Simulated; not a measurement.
# Unnamed-code run on SiNi (Pnma, 8 atoms in the cell): self-consistent single point

Computed with LDA (PW92), PAW files made with PBE (plane waves; the unnamed code).

The input file:

Input for the unnamed code:
```yaml
crystal:
  lattice:
    - [5.18113000, 0.00000000, 0.00000000]
    - [0.00000000, 3.34687400, 0.00000000]
    - [0.00000000, 0.00000000, 5.61266700]
  atoms:
    - { symbol: Si, position: [0.82109000, 0.75000000, 0.58232000] }
    - { symbol: Si, position: [0.17891000, 0.25000000, 0.41768000] }
    - { symbol: Si, position: [0.67891000, 0.25000000, 0.08232000] }
    - { symbol: Si, position: [0.32109000, 0.75000000, 0.91768000] }
    - { symbol: Ni, position: [0.50795000, 0.25000000, 0.68852000] }
    - { symbol: Ni, position: [0.49205000, 0.75000000, 0.31148000] }
    - { symbol: Ni, position: [0.99205000, 0.75000000, 0.18852000] }
    - { symbol: Ni, position: [0.00795000, 0.25000000, 0.81148000] }
basis:
  ecutwfc: 420.0
kpoints:
  mp_grid: { grid: [7, 10, 6] }
hamiltonian:
  xc: lda
  pseudopotentials: { paw: { folder: ./paw }, kind: paw }
scf:
  occupations: { method: cold, width: 0.05 }
output:
  forces: true
  eigenvalues: true
  stress: true
```

Output (repeated stretches shortened):

```
Pseudopotentials: kind: paw
Pseudopotential: Si, paw, valence charge 4
Pseudopotential: Ni, paw, valence charge 18
Crystal: 8 atoms, lattice volume = 97.327 Å³
Basis set: ecut = 420 eV, 1905 PW (Γ)
Bands: 53, of which v1, the nominal top of the filled ones, is band 44 counted from 1 (43 counted from 0)
Symmetry: 8 space group operations
Space group: Pnma (ITA 62), of the structure as read, at distance tolerance 4.6e-5 Å
k-points: 96 of 420
PAW frozen core: Si, regenerated for the run's functional, and the local potential with it
PAW frozen core: Ni, regenerated for the run's functional, and the local potential with it
Initial density: superposition of atomic densities (chi_scale 0.1, normalization cell, long waves kept (reshape's long-wave potential 0.00 eV rms))
Initial wavefunctions: pseudopotential atomic-orbital guess
Eigensolver: davidson
Functional: x = slater, c = lda
SCF iter   1: F=—  HF=-25534.731975 eV  |F-HF|=—  |Δ(HF+E_count)|=         —  Δρ=8.54e-2  dr2=8.49e0  ethr=3.10e-3  ⟨swp⟩=6.8  Hψ=20082  notcnv=0  defer=8
all-band conjugate gradients solve this SCF's bands
preconditioner: auto → Kerker (q_TF=auto, 2.683 Å⁻¹)
SCF iter   2: F=—  HF=-25533.574254 eV  |F-HF|=—  |Δ(HF+E_count)|=    1.16e0  S|Δr|=    0.00e0  Δρ=3.65e-2  dr2=2.22e0  ethr=3.10e-3  ⟨swp⟩=2.9  Hψ=8376  notcnv=0  defer=324
SCF iter   3: F=—  HF=-25532.965674 eV  |F-HF|=—  |Δ(HF+E_count)|=   6.09e-1  S|Δr|=    0.00e0  Δρ=2.06e-2  dr2=4.84e-1  ethr=2.52e-3  ⟨swp⟩=2.6  Hψ=7883  notcnv=0  defer=324
SCF iter   4: F=—  HF=-25532.884841 eV  |F-HF|=—  |Δ(HF+E_count)|=   8.08e-2  S|Δr|=    0.00e0  Δρ=6.81e-3  dr2=2.69e-2  ethr=5.50e-4  ⟨swp⟩=2.8  Hψ=8187  notcnv=0  defer=304
SCF iter   5: F=—  HF=-25532.883074 eV  |F-HF|=—  |Δ(HF+E_count)|=   1.77e-3  S|Δr|=    0.00e0  Δρ=2.10e-3  dr2=4.04e-3  ethr=3.06e-5  ⟨swp⟩=2.1  Hψ=7186  notcnv=0  defer=306
SCF iter   6: F=—  HF=-25532.883092 eV  |F-HF|=—  |Δ(HF+E_count)|=   1.84e-5  S|Δr|=    0.00e0  Δρ=7.92e-4  dr2=5.90e-4  ethr=4.59e-6  ⟨swp⟩=1.1  Hψ=4944  notcnv=0  defer=306
SCF iter   7: F=—  HF=-25532.883038 eV  |F-HF|=—  |Δ(HF+E_count)|=   5.43e-5  S|Δr|=    0.00e0  Δρ=1.08e-4  dr2=1.17e-5  ethr=6.70e-7  ⟨swp⟩=2.4  Hψ=7616  notcnv=0  defer=306
SCF iter   8: F=—  HF=-25532.883020 eV  |F-HF|=—  |Δ(HF+E_count)|=   1.84e-5  S|Δr|=    0.00e0  Δρ=2.70e-5  dr2=5.56e-7  ethr=1.33e-8  ⟨swp⟩=2.3  Hψ=8552  notcnv=0  defer=306
SCF iter   9: F=-25532.883019 eV  HF=-25532.883019 eV  |F-HF|=8.26e-9  |Δ(HF+E_count)|=   2.09e-7  S|Δr|=    0.00e0  Δρ=4.24e-6  dr2=1.26e-8  ethr=1.14e-10  ⟨swp⟩=10.9  Hψ=24147  notcnv=0
SCF 1 converged in 9 iterations: F = -25532.883019 eV  dr2 = 1.26e-8
SCF converged after 9 iterations
Stability not checked (fill_not_monotonic)
Free energy (F): -25532.883019 eV
Harris-Foulkes:  -25532.883019 eV  (|F-HF|=8.26e-9)
Internal energy: -25532.882959 eV  (E = F + TS)
E sigma→0 (E₀):  -25532.882999 eV
Entropy (-TS):   -0.000061 eV (-0.008 meV/atom)
Fermi energy:    14.188980 eV
Step filling:    the computed levels leave a gap of 0.0236 eV = 0.5 smearing widths
--- Per-component energies (eV) ---
  E_band       = -1331.613131
  E_kinetic    = 1544.484076
  E_local      = -15090.694326  (includes V_loc(G=0)·N_el)
  E_nonlocal   = -364.401166
  E_hartree    = 7882.248070
  E_xc         = -682.560792
  E_vxc        = -787.209401  (∫ρ·V_xc dr)
  E_paw        = -8297.022081  (= ΣΔE_a)
  E_vpaw       = -2398.297556  (= ΣTr[D̂ρ^β])
  E_aug_tail   = 0.003580  (compensation charges beyond the density's cutoff)
  E_ewald      = -10527.014128
  E_core_change = 2.073808  (= ΣΔE_core)
  E_smearing   = -0.000061  (= −TS)
  E_closure    = 0.000000  (closes the sum)
  Σ components = -25532.883019   (vs F -25532.883019, Δ=0.00e0)
--- Forces (eV/Å), atoms counted from 1 ---
  atom   1  Si    -0.16995513    -0.00000000     0.02816417
  atom   2  Si     0.16995513    -0.00000000    -0.02816417
  atom   3  Si     0.16995513     0.00000000     0.02816417
  atom   4  Si    -0.16995513    -0.00000000    -0.02816417
  atom   5  Ni    -0.05623325     0.00000000     0.03665238
  atom   6  Ni     0.05623325     0.00000000    -0.03665238
  atom   7  Ni     0.05623325     0.00000000     0.03665238
  atom   8  Ni    -0.05623325     0.00000000    -0.03665238
  max |Σ_I F_I| component: 2.78e-17 eV/Å
--- Stress (GPa, compression-positive) ---
       -9.760043       0.000000       0.000000
        0.000000      -9.836386       0.000000
        0.000000       0.000000      -9.706046
  P = ⅓ Tr σ = -9.7675 GPa (-97.675 kbar)
  The stress holds the Pulay correction. Without it, at fixed plane waves, as pw.x and ABINIT print it: P = -9.8126 GPa
--- Band table (eV; the first three rows and the last of 96) ---
  k-point 0: bands = ["-88.8804", "-88.8764", "-88.8759", "-88.8720", "-49.7752", "-49.7717", "-49.7497", "-49.7439", "-49.7099", "-49.7084", "-49.6946", "-49.6896", "-49.6784", "-49.6735", "-49.6641", "-49.6604", "1.2643", "4.5681", "5.8866", [...]
  k-point 1: bands = ["-88.8802", "-88.8773", "-88.8750", "-88.8721", "-49.7749", "-49.7719", "-49.7493", "-49.7444", "-49.7098", "-49.7085", "-49.6944", "-49.6901", "-49.6780", "-49.6738", "-49.6639", "-49.6606", "1.3899", "4.0332", "6.2304", [...]
  k-point 2: bands = ["-88.8798", "-88.8783", "-88.8740", "-88.8725", "-49.7742", "-49.7724", "-49.7484", "-49.7455", "-49.7096", "-49.7088", "-49.6936", "-49.6912", "-49.6769", "-49.6746", "-49.6632", "-49.6613", "1.7620", "3.1559", "6.6182", [...]
  k-point 95: bands = ["-88.8765", "-88.8765", "-88.8755", "-88.8755", "-49.7625", "-49.7625", "-49.7616", "-49.7616", "-49.6921", "-49.6921", "-49.6858", "-49.6858", "-49.6845", "-49.6845", "-49.6791", "-49.6791", "5.5880", "5.5880", "5.6679", [...]
```

The run converged in 9 iterations.

The starting cell comes from a database of computed structures (which also holds hypothetical and non-ambient phases and stackings), without a prior relaxation at this level. Its lattice was rescaled by a random factor within 2.5 % of one. Spin polarisation is off. With a pressure of about -10 GPa the cell is away from its equilibrium volume at this level. The unnamed code's pressure includes its estimate of the finite-basis (Pulay) stress.

Cost on one core of a shared machine: roughly 50 s.
